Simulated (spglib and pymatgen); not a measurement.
Space group P-4m2 (No. 115); a = b = 4.430 Å, c = 10.303 Å, α = β = γ = 90.00°

```json
[
 {"atom": "La", "site": "2g", "symmetry": "2mm.", "x": "0.0000", "y": "0.5000", "z": "0.2489"},
 {"atom": "Zn", "site": "1b", "symmetry": "-4m2", "x": "0.5000", "y": "0.5000", "z": "0.0000"},
 {"atom": "Sb", "site": "2g", "symmetry": "2mm.", "x": "0.5000", "y": "0.0000", "z": "0.1466"},
 {"atom": "Sb", "site": "1c", "symmetry": "-4m2", "x": "0.5000", "y": "0.5000", "z": "0.5000"},
 {"atom": "Sb", "site": "1d", "symmetry": "-4m2", "x": "0.0000", "y": "0.0000", "z": "0.5000"}
]
```

The cell is strained by -3 % along [001]; perpendicular directions and fractional coordinates are kept.

Q: What space group results, and how do the sites split?

A: Tetragonal, point group -42m (order 8, from 8), Pearson symbol tP7. (No energy is implied.) Sites in one of the equivalent settings:

Space group P-4m2 (No. 115); a = 4.430 Å, b = 4.430 Å, c = 9.994 Å, α = 90.00°, β = 90.00°, γ = 90.00°

| atom | site | symmetry | x | y | z |
|---|---|---|---|---|---|
| La | 2g | 2mm. | 0.0000 | 0.5000 | 0.2489 |
| Zn | 1b | -4m2 | 0.5000 | 0.5000 | 0.0000 |
| Sb | 2g | 2mm. | 0.5000 | 0.0000 | 0.1466 |
| Sb | 1c | -4m2 | 0.5000 | 0.5000 | 0.5000 |
| Sb | 1d | -4m2 | 0.0000 | 0.0000 | 0.5000 |

The structure is the DFT-relaxed one (GGA, GGA+U or r2SCAN) of Materials Project entry mp-1223048. Worked out with spglib and pymatgen to 0.01 Å.
